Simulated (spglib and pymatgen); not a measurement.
Li$_{5}$In$_{4}$: trigonal, a = 4.7463 Å, b = 4.7463 Å, c = 8.8432 Å, α = 90.00°, β = 90.00°, γ = 120.00°.

### Question
Compute d for (-1 2 0) and (221) and their interplanar angle.

### Answer
d(-1 2 0) = 2.373 Å, d(221) = 1.176 Å, angle between normals 60.3°; both lie in the zone [2 1 -6].

### Question
Compute d for (1 -1 1) and (-2 -1 3) and their interplanar angle.

### Answer
d(1 -1 1) = 3.727 Å, d(-2 -1 3) = 1.374 Å, angle between normals 87.4°; both lie in the zone [-2 -5 -3].

### Question
Compute d for (-2 2 3) and (-2 -1 3) and their interplanar angle.

### Answer
d(-2 2 3) = 1.686 Å, d(-2 -1 3) = 1.374 Å, angle between normals 66.2°; both lie in the zone [302].

Structure: Materials Project mp-1079408, relaxed with DFT. By spglib and pymatgen, symprec 0.01 Å.
